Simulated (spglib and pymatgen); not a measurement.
## LiTbSe$_{2}$ in I4₁/amd

Space group I4₁/amd, origin choice 1 (No. 141); a = 5.686 Å, b = 5.686 Å, c = 11.583 Å, α = 90.00°, β = 90.00°, γ = 90.00°

| atom | site | symmetry | x | y | z |
|---|---|---|---|---|---|
| Li | 4b | -4m2 | 0.0000 | 0.0000 | 0.5000 |
| Tb | 4a | -4m2 | 0.0000 | 0.0000 | 0.0000 |
| Se | 8e | 2mm. | 0.0000 | 0.0000 | 0.2466 |

In the conventional cell, repeated periodically, the Li atom at (0.0000, 0.0000, 0.5000) of the first cell is replaced by Sc; no atom relaxes.

Which space group has the crystal after this change?

Tetragonal, point group -42m (order 8, from 16), Pearson symbol tP16. Sites in one of the equivalent settings:

Space group P-4m2 (No. 115); a = 5.6864 Å, b = 5.6864 Å, c = 11.5829 Å, α = 90.00°, β = 90.00°, γ = 90.00°

```tsv
atom	site	symmetry	x	y	z
Li	1b	-4m2	0.5000	0.5000	0.0000
Li	2g	2mm.	0.5000	0.0000	0.2500
Tb	1a	-4m2	0.0000	0.0000	0.0000
Tb	2g	2mm.	0.0000	0.5000	0.2500
Se	2f	2mm.	0.5000	0.5000	0.2535
Se	2g	2mm.	0.0000	0.5000	0.0035
Se	2g	2mm.	0.0000	0.5000	0.4966
Se	2e	2mm.	0.0000	0.0000	0.2466
Sc	1d	-4m2	0.0000	0.0000	0.5000
Tb	1c	-4m2	0.5000	0.5000	0.5000
```

Coordinates from mp-38695 of the Materials Project (computed, not measured). By spglib and pymatgen, symprec 0.01 Å.
